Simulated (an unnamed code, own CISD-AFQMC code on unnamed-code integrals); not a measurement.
CH, SMILES `[CH+]` (excited triplet) (charge 1, multiplicity 3). This triplet is an excited state, 1.21 eV above the relaxed singlet at the level composite: frozen-core CCSD(T) with HF/cc-pV5Z and the correlation energy extrapolated as X^-3 from cc-pVQZ and cc-pV5Z, plus full CI minus CCSD(T) in cc-pVDZ // B3LYP-D3(BJ)/def2-TZVP (unnamed code).

Cartesian coordinates (Å):
SMILES: [CH+]
```xyz
2

C      0.5712     0.0000     0.0000
H     -0.5712     0.0000     0.0000
```
Charge +1, spin multiplicity 3.

Frozen-core correlation energies in cc-pVTZ at a geometry from B3LYP-D3(BJ)/def2-TZVP, on an HF energy of -37.90267 Ha (<S^2> = 2.00). Wave-function levels are from the unnamed code, the walk from an own CISD-AFQMC code on the unnamed code integrals (time step 0.005/Ha, trial state from CCSD amplitudes, largest double 0.08).

```json
[
 {"level": "MP2", "correlation energy (mHa)": "-59.5"},
 {"level": "CCSD", "correlation energy (mHa)": "-76.1"},
 {"level": "CCSD(T)", "correlation energy (mHa)": "-77.6"},
 {"level": "CCSDT(Q)", "correlation energy (mHa)": "-78.0"}
]
```

What correlation energy does phaseless AFQMC give, and where does it lie among these levels?

-77.9 ± 0.0 mHa (one standard error). AFQMC minus each level: MP2 -18.4 mHa, CCSD -1.8 mHa, CCSD(T) -0.3 mHa, CCSDT(Q) +0.1 mHa.
